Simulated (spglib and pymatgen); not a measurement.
```cif
data_B2Co3Hf
_chemical_formula_sum 'Hf1 Co3 B2'
_space_group_name_H-M_alt 'P6/mmm'
_space_group_IT_number 191
_space_group_name_Hall '-P 6 2'
_cell_length_a 4.76532
_cell_length_b 4.76532
_cell_length_c 3.00897
_cell_angle_alpha 90.000
_cell_angle_beta 90.000
_cell_angle_gamma 120.000
loop_
_atom_site_label
_atom_site_type_symbol
_atom_site_symmetry_multiplicity
_atom_site_Wyckoff_symbol
_atom_site_fract_x
_atom_site_fract_y
_atom_site_fract_z
_atom_site_occupancy
Hf1 Hf 1 a 0.00000 0.00000 0.00000 1
Co1 Co 3 g 0.50000 0.50000 0.50000 1
B1 B 2 c 0.33333 0.66667 0.00000 1
```

Question: Describe the stacking of atomic layers parallel to (101) and the surface mesh of an ideal cut.

Answer: Surface mesh 4.765 Å × 5.636 Å, angle 115.0°, area 24.34 Å². The stacking repeats (up to a lateral shift) every 2.431 Å. Layers (atoms within 0.1 Å grouped), per mesh:

```csv
layer,height (Å),atoms,gap to next (Å)
1,0.00,Co2 Hf,0.81
2,0.81,B,0.41
3,1.22,Co,0.41
4,1.62,B,0.81
```

Coordinates from mp-7804 of the Materials Project (computed, not measured). By spglib and pymatgen, symprec 0.01 Å.
